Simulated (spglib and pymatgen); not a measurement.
Space group R-3, hexagonal axes (No. 148); a = b = 9.6864 Å, c = 11.3579 Å, α = β = 90.00°, γ = 120.00°

```csv
atom,site,symmetry,x,y,z
Mo,18f,1,0.1509,0.1696,0.3954
Se,6c,3.,0.0000,0.0000,0.2164
Se,18f,1,0.0440,0.3412,0.0842
```

Which reflections appear in the electron diffraction pattern down [010]?

one of each Friedel pair, out to 0.60 1/Å (kinematic intensities, thin crystal, no double diffraction; above 0.5 % of the strongest):

```csv
hkl,g (1/Å),d (Å),I (%)
101,0.148,6.748,52
2 0 -1,0.254,3.935,1.7
003,0.264,3.786,5.9
202,0.296,3.374,14
300,0.358,2.796,26
104,0.372,2.690,20
2 0 -4,0.425,2.351,7.0
303,0.445,2.249,14
3 0 -3,0.445,2.249,0.5
1 0 -5,0.456,2.193,46
401,0.485,2.062,0.6
205,0.501,1.997,3.2
4 0 -2,0.508,1.967,2.6
006,0.528,1.893,100
404,0.593,1.687,0.6
5 0 -1,0.603,1.660,1.6
```

Structure: Materials Project mp-21021, relaxed with DFT. (spglib and pymatgen; tolerance 0.01 Å.)
